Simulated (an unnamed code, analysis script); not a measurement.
## EuO: a spin model from a few spirals

Solve by hand for the leading couplings of EuO from a few spiral energies, and test them on the rest.

Main program and level: unnamed code; PBE, PAW (library files).

Experimental background.

For EuO (bulk crystal), “Measurements of thermodynamic and transport properties of EuC2: a low-temperature analogue of EuO” (2011, arxiv:1103.0980) quotes earlier work: ordering temperature (Curie temperature, quoted) 69 K [literature value quoted in passing, without reference or sample details].

### Step 1. Starting point

The structure is cubic, space group Fm-3m (No. 225). Conventional cell: a = 5.144 Å, b = 5.144 Å, c = 5.144 Å, α = 90.00°, β = 90.00°, γ = 90.00°. Nearest to Eu lie 6 O at 2.57 Å. Nearest to O lie 6 Eu at 2.57 Å. Farther neighbours and most contacts between anions are not listed.

Structure file:

```cif
data_structure
_symmetry_space_group_name_H-M 'P 1'
_symmetry_Int_Tables_number 1
_cell_length_a 3.6373
_cell_length_b 3.6373
_cell_length_c 3.6373
_cell_angle_alpha 60.000
_cell_angle_beta 60.000
_cell_angle_gamma 60.000
_cell_volume 34.03
loop_
_atom_site_label
_atom_site_type_symbol
_atom_site_fract_x
_atom_site_fract_y
_atom_site_fract_z
_atom_site_occupancy
Eu1 Eu 0.00000 0.00000 0.00000 1
O2 O 0.50000 0.50000 0.50000 1
```

### Step 2. One of the runs

Contents of input.yaml:

```yaml
crystal:
  lattice:
    - [0.0, 2.57195, 2.57195]
    - [2.57195, 0.0, 2.57195]
    - [2.57195, 2.57195, 0.0]
  atoms:
    - { symbol: Eu, position: [0.0, 0.0, 0.0], spin: 6.62, spin_axis: [1.0, 0.0, 0.0] }
    - { symbol: O, position: [0.5, 0.5, 0.5] }
kpoints:
  mp_grid: { grid: [12, 12, 12] }
hamiltonian:
  xc: pbe
scf:
  occupations: { method: fermi_dirac, width: 0.05 }
  max_iter: 120
  convergence: { dr2_threshold: 1.0e-08 }
basis:
  ecutwfc: 420.0
magnetization:
  noncollinear: true
  spin_spiral: { q: [0.5, 0.0, 0.5] }
checkpoint:
  read: start
```

Run with:

```sh
dft run input.yaml --threads 1 --pin off --max-ram 2048MiB --backend cpu --events-out ev --progress --plain --runs-dir out
```

Numbers of over 12 decimals in the logs are rounded to 6 here.

The log of the run:

```text
Warning: checkpoint.read: spin treatment differs: saved collinear, current noncollinear; the saved charge density seeds this run and the saved magnetisation is carried along the axis that this deck's starting moments share; the saved density holds an absolute magnetisation of 7.2e0 μB; saved orbitals and DFT+U occupations are not carried; the saved PAW projector densities are carried along that axis
[...]
k-point 0: bands = [... 19 lower, 13.7042, 13.7837, 13.9332, 13.9835, 13.9835, 15.0569, 15.9079, 16.5286, ... 11 higher]
  k-point 1: bands = [... 19 lower, 13.7096, 13.7721, 13.7866, 13.9577, 14.2415, 15.2860, 15.9175, 16.8718, ... 11 higher]
  k-point 2: bands = [... 19 lower, 13.7247, 13.7355, 13.7912, 13.8985, 14.5971, 15.8307, 16.1339, 17.1279, ... 11 higher]
  k-point 162: bands = [... 19 lower, 13.7042, 13.7837, 13.9332, 13.9835, 13.9835, 15.0569, 15.9079, 16.5286, ... 11 higher]
[key lines of the parts left out:]
SCF converged after 13 iterations (10 of them on 32 bands)
Magnetization: |M| = 6.2620 μB,  M = (+6.2620, -0.0000, +0.0000) μB
Free energy (F): -9336.972619 eV
Fermi energy:    14.016056 eV
```

It took 2.3 min on 1 thread of Arm Neoverse V2, shared host; peak memory 0.62 GiB.

### Step 3. The energies

All runs are this input with another q; energies count from q = 0, for the one Eu atom of the cell, with the moments at 90° to the axis. The moment in the atom's sphere stays within 2 % of 6.62 μB.

| q (reciprocal lattice) | E(q) − E(0) (meV) |
| --- | --- |
| (0.167, 0, 0.167) | 7.95 |
| (0.333, 0, 0.333) | 32.25 |
| (0.5, 0, 0.5) | 40.28 |
| (0.667, 0.333, 0.667) | ? |
| (0.333, 0.333, 0.5) | 41.85 |
| (0.167, 0.167, 0.333) | 19.43 |
| (0.167, 0.167, 0.167) | 5.44 |

Wanted: the energy at q = (0.667, 0.333, 0.667).

### Step 4. The model

With E = −Σ J_ij e_i·e_j over ordered pairs of unit vectors, a spiral of cone angle θ has e_i·e_j = cos²θ + sin²θ cos(2π q·n) for atoms a lattice vector n apart. So E(q) − E(0) = sin²θ Σ_shells J_s c_s(q), with c_s(q) = Σ_n [1 − cos(2π q·n)] over the vectors of shell s; here sin²θ = 1.

The nearest 2 shells of Eu: 12 atoms at 3.64 Å and 6 atoms at 5.14 Å.

| q | c_1 | c_2 |
| --- | --- | --- |
| (0.167, 0, 0.167) | 4 | 3 |
| (0.333, 0, 0.333) | 12 | 3 |
| (0.5, 0, 0.5) | 16 | 0 |
| (0.667, 0.333, 0.667) | 15 | 6 |
| (0.333, 0.333, 0.5) | 12 | 9 |
| (0.167, 0.167, 0.333) | 7 | 6 |
| (0.167, 0.167, 0.167) | 3 | 3 |

### Step 5. Solving for the couplings

2 wavevectors fix 2 couplings:

- 16 J_1 + 0 J_2 = 40.28 meV, at q = (0.5, 0, 0.5)
- 12 J_1 + 9 J_2 = 41.85 meV, at q = (0.333, 0.333, 0.5)

The solution is J_1 = 2.52 meV and J_2 = 1.29 meV. The other points test it:

| q | from the model (meV) | computed (meV) |
| --- | --- | --- |
| (0.167, 0, 0.167) | 13.95 | 7.95 |
| (0.333, 0, 0.333) | 34.09 | 32.25 |
| (0.167, 0.167, 0.333) | 25.38 | 19.43 |
| (0.167, 0.167, 0.167) | 11.43 | 5.44 |

At the withheld point, 15 × (2.52) + 6 × (1.29) = 45.5 meV.

### Step 6. An ordering temperature

In mean field, classical unit spins order at k_BT = (2/3) J(q*), where J(q) = J(0) − Σ J_s c_s(q) and q* makes it largest. Here J(0) = 12 × (2.52) + 6 × (1.29) = 38.0 meV. No wavevector on a grid of twelfths raises it, so q* = 0. T = 2 × 37.97 / (3 × 0.08617) = 294 K.

### Step 7. Results

| Quantity | Value |
| --- | --- |
| predicted at the withheld point | 45.5 meV |
| computed there | 47.9 meV |
| J_1 | 2.52 meV |
| J_2 | 1.29 meV |
| mean-field temperature by hand | 294 K |

In words: The model predicts 45.5 meV at the withheld point, and the run gave 47.9 meV, a miss of 4.9 % of the energy range. The points that fix the couplings were chosen among well-conditioned sets, weighing the miss at the visible test points against simple coefficients; there 2 shells miss by up to 6.0 meV, 13 % of the range. That is too much: this solution does not describe the spirals, and its couplings and temperature are no more than a scale. A least-squares fit of 5 shells to the points with a result, r.m.s. miss 0.25 meV, gives J_1 = 3.25 and J_2 = 1.54 meV and 289 K. Mean field leaves out fluctuations and runs high. No spin–orbit coupling is included. Energies are free energies at a smearing of 0.05 eV, and with partly filled levels differences shift, at times strongly, as the smearing goes to zero.

Computed beside measured:

```
                quantity  measured  mean field on the full fit
ordering temperature (K)        69              289 (+319.1 %)
```

Measured values from arxiv:1103.0980 (2011).

Verdict: The ordering temperature is off by +319.1 %: a clear miss. Mean-field temperatures run high for given couplings and spin length. No cell relaxation is part of this session.

[Logs and program files are shortened in this print: banners, set-up blocks, solver, clock and traceback lines can be left out without a mark of their own.]

[Logs are printed without paths, hosts, clocks, repeated set-up lines and the standing remarks that a program may print on its own settings, such as how far it seeks lower states.]

[Hosts, paths, dates, database ids (printed as entryN), source tags and the programs' standing remarks are cut or masked in the printed files.]
